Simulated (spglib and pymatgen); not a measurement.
A powder of Sc(FeGe)$_{6}$ is hexagonal.

Simulated powder pattern, Cu Kα, λ = 1.54184 Å (kinematic, ideal powder, no thermal factors, no anomalous dispersion; the 18 strongest lines at most, above 1 %, up to 2θ = 90°):

| 2θ (°) | I/Imax (%) |
|---|---|
| 20.29 | 9.7 |
| 33.02 | 5.9 |
| 35.53 | 61 |
| 39.07 | 25 |
| 41.26 | 44 |
| 42.10 | 86 |
| 44.54 | 26 |
| 47.16 | 100 |
| 49.29 | 12 |
| 49.40 | 35 |
| 53.83 | 8.5 |
| 63.81 | 11 |
| 66.17 | 9.9 |
| 68.31 | 19 |
| 73.84 | 20 |
| 75.22 | 31 |
| 80.35 | 27 |
| 83.94 | 5.9 |

Q: Assign Miller indices and find the cell.

A: Centring P, a = 5.0531 Å, b = 5.0531 Å, c = 8.1376 Å, α = 90.00°, β = 90.00°, γ = 120.00°. Lines: 20.29° (1 0 -1 0), 33.02° (0003), 35.53° (1 1 -2 0), 39.07° (1 0 -1 3), 41.26° (2 0 -2 0), 42.10° (1 1 -2 2), 44.54° (0004), 47.16° (2 0 -2 2), 49.29° (1 1 -2 3), 49.40° (1 0 -1 4), 53.83° (2 0 -2 3), 63.81° (3 0 -3 0), 66.17° (2 1 -3 3), 68.31° (3 0 -3 2), 73.84° (2 1 -3 4), 75.22° (2 2 -4 0), 80.35° (1 1 -2 6), 83.94° (2 0 -2 6). The structure behind the pattern has space group P6/mmm (No. 191); the lines alone need not fix it.

Coordinates from mp-19739 of the Materials Project (computed, not measured). Analysis: spglib and pymatgen, 0.01 Å.
